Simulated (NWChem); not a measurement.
Molecule: CH5GaO2; SMILES C[O][GaH][OH]

```xyz
9

Ga    -0.5019     0.4251     0.0000
H     -1.8113     1.2537     0.0000
O      1.1654     1.0605     0.0000
H      1.2331     2.0200     0.0000
O     -0.5676    -1.3461     0.0000
C      0.5459    -2.1941     0.0000
H      0.5272    -2.8491     0.8898
H      0.5272    -2.8491    -0.8898
H      1.5093    -1.6530     0.0000
```
Atoms are numbered in this order, from 1.

Program: NWChem. Geometry: optimised at PBE0/def2-SVP. Static field.

| level | isotropic polarisability (bohr³) | anisotropy (bohr³) |
|---|---|---|
| PBE/def2-SVPD | (withheld) | (withheld) |
| B3LYP/def2-SVPD | 50.0 | 17.2 |
| BHandHLYP/def2-SVPD | 46.6 | 14.7 |

Task: What belongs in the gaps?

Result: 
- PBE/def2-SVPD, isotropic polarisability (bohr³): 52.9
- PBE/def2-SVPD, anisotropy (bohr³): 19.2
